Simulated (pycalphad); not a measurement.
An equivalent pycalphad script:

```python
from pycalphad import Database, equilibrium, calculate, variables as v
import numpy as np
db = Database('COST507.tdb')
comps = ['TI', 'TA', 'VA']
phases = ['BCC_A2', 'HCP_A3', 'LIQUID']
eq = equilibrium(db, comps, phases, {v.X('TA'): 0.501, v.T: np.arange(3500, 499, -100), v.P: 101325, v.N: 1}, output=['HM', 'SM'])
```

Source of the numbers: pycalphad with the COST 507 light-alloy database (1999); pressure 1 atm. The database dates from 1999; later assessments differ in places, in temperatures and in the compounds included. Amounts are mole fractions of atoms. Diffusion is slow at the low end, where real alloys seldom reach equilibrium.

Results at three of the temperatures:

```
T = 3100.00 K, P = 101325 Pa, N = 1 mol of atoms
G = -265769 J/mol, H = 123751 J/mol, S = 125.65 J/(mol K)  (SER reference)
chemical potentials (J/mol): Ti -263331, Ta -268197
phase             fraction      x(Ti)      x(Ta)
LIQUID              1.0000     0.4990     0.5010
```

```
T = 2100.00 K, P = 101325 Pa, N = 1 mol of atoms
G = -150983 J/mol, H = 59623 J/mol, S = 100.29 J/(mol K)  (SER reference)
chemical potentials (J/mol): Ti -143452, Ta -158485
phase             fraction      x(Ti)      x(Ta)
BCC_A2              1.0000     0.4990     0.5010
```

```
T = 1800.00 K, P = 101325 Pa, N = 1 mol of atoms
G = -121681 J/mol, H = 49316 J/mol, S = 95.00 J/(mol K)  (SER reference)
chemical potentials (J/mol): Ti -114450, Ta -128883
phase             fraction      x(Ti)      x(Ta)
BCC_A2              1.0000     0.4990     0.5010
```

Changes of the phase set, refined by bisection:

```tsv
T (K)	phases above	phases below
2527.3	LIQUID	BCC_A2 + LIQUID
2334.6	BCC_A2 + LIQUID	BCC_A2
874.9	BCC_A2	BCC_A2 + HCP_A3
```

BCC_A2 is bcc; HCP_A3 is hcp.
